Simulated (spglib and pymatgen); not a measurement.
Space group C2/c (No. 15); a = 16.285 Å, b = 6.643 Å, c = 7.222 Å, α = γ = 90.00°, β = 96.54°

```tsv
atom	site	symmetry	x	y	z
Sm	8f	1	0.4076	0.3847	0.0825
Sm	8f	1	0.2183	0.4334	0.3181
Sm	4e	2	0.0000	0.4329	0.2500
Ir	8f	1	0.1110	0.7145	0.0725
```

Problem. Compute the powder pattern for Co Kα radiation (λ = 1.79026 Å).

Solution. Simulated powder pattern, Co Kα, λ = 1.79026 Å (kinematic, ideal powder, no thermal factors, no anomalous dispersion; the 30 strongest lines at most, above 1 %, up to 2θ = 90°):

```tsv
2θ (°)	d (Å)	I/Imax (%)	hkl
22.59	4.571	100	(111)
27.51	3.764	22	(-3 1 1)
32.93	3.158	37	(-1 1 2)
34.55	3.014	62	(021)
35.84	2.909	95	(510)
36.35	2.870	55	(-2 2 1)
36.59	2.852	50	(-3 1 2)
36.61	2.850	50	(-4 0 2)
37.32	2.798	26	(-5 1 1)
37.55	2.781	66	(221)
38.77	2.697	29	(600)
40.08	2.612	59	(312)
40.20	2.605	78	(511)
40.82	2.567	77	(420)
41.20	2.544	61	(402)
42.42	2.474	37	(-4 2 1)
43.09	2.437	41	(022)
44.08	2.385	28	(-2 2 2)
44.14	2.382	21	(-5 1 2)
46.12	2.285	23	(222)
46.14	2.284	50	(-6 0 2)
46.62	2.262	62	(-1 1 3)
48.09	2.197	34	(113)
50.74	2.089	20	(131)
53.39	1.993	44	(-3 3 1)
54.72	1.948	28	(331)
61.10	1.761	24	(513)
61.83	1.742	32	(-1 1 4)+(622)
67.18	1.618	44	(10 0 0)+(041)
73.26	1.500	19	(822)
```

The structure is the DFT-relaxed one (GGA, GGA+U or r2SCAN) of Materials Project entry mp-1104500. By spglib and pymatgen, symprec 0.01 Å.
